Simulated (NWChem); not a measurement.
Molecule: C$_{3}$H$_{3}$ClF$_{2}$; SMILES FC1(F)C[C@H]1Cl

Computed with NWChem. Coordinates come from a PBE-D3(BJ)/def2-SVP optimisation. Level: PBE0/def2-SVP with SMD (1 M gas to 1 M solution), gas-phase geometry.

```json
[
 {"solvent": "water", "dielectric constant": "78.4", "solvation free energy (kcal/mol)": "-1.1", "cavity-dispersion-structure term (kcal/mol)": "3.2", "dipole in solution (D)": "2.71"},
 {"solvent": "anisole", "dielectric constant": "4.22", "solvation free energy (kcal/mol)": "-4.2", "cavity-dispersion-structure term (kcal/mol)": "-1.0", "dipole in solution (D)": "2.54"},
 {"solvent": "ethanol", "dielectric constant": "24.9", "solvation free energy (kcal/mol)": "-5.0", "cavity-dispersion-structure term (kcal/mol)": "-0.8", "dipole in solution (D)": "2.68"},
 {"solvent": "ethyl acetate", "dielectric constant": "5.99", "solvation free energy (kcal/mol)": "-4.6", "cavity-dispersion-structure term (kcal/mol)": "-1.1", "dipole in solution (D)": "2.59"},
 {"solvent": "dimethyl sulfoxide", "dielectric constant": "46.8", "solvation free energy (kcal/mol)": "-3.8", "cavity-dispersion-structure term (kcal/mol)": "0.5", "dipole in solution (D)": "2.70"}
]
```
